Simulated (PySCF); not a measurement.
Gas-phase reaction: GeHCl3 + GeH3Cl ⇌ 2 GeCl2 + 2 H2

Method: PySCF energies plus ideal-gas RRHO corrections (1 bar). † marks an energy on the PBE0/def2-TZVP geometry and frequencies. CCSD(T) freezes the core. All species are closed-shell singlets. Ge: all electrons, no relativistic terms. CCSD(T) isn't extrapolated to the basis-set limit.

ωB97X-V/def2-TZVP† gives ΔH°(298 K) = 132 kJ.

### Question
What do r2SCAN/def2-TZVP†, CCSD(T)/def2-TZVPP†, CCSD(T)/def2-SVP† give?

### Answer
r2SCAN/def2-TZVP†: 107 kJ; CCSD(T)/def2-TZVPP†: 134 kJ; CCSD(T)/def2-SVP†: 140 kJ. For scale, ΔH°(298 K) is 132 kJ at this level, 95 kJ at ωB97M-V/def2-TZVP†, and runs from -75 to 162 kJ over the 20 levels computed.
